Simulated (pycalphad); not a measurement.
**Effect of Zn content in Cu-Zn**

Computed with pycalphad from the COST 507 light-alloy database (1999), at 1 atm. No gas phase is included, though pure Zn would boil below 1068 °C. The database dates from 1999; later assessments differ in places, in temperatures and in the compounds included. Amounts are mole fractions of atoms. Kinetics are ignored, which matters at the lower temperatures.

Problem. One of these alloys has its liquidus at 1008 °C, its solidus at 987 °C, and holds FCC_A1 1.00 at 77 °C. Which?
A) Cu-9.338Zn (wt.%)
B) Cu-18.63Zn (wt.%)
C) Cu-4.675Zn (wt.%)
D) Cu-27.87Zn (wt.%)

Solution. B, Cu-18.63Zn (wt.%). The others: Cu-4.675Zn (wt.%), liquidus 1068, solidus 1062; Cu-9.338Zn (wt.%), liquidus 1050, solidus 1038; Cu-27.87Zn (wt.%), liquidus 961, solidus 932

FCC_A1 is fcc.
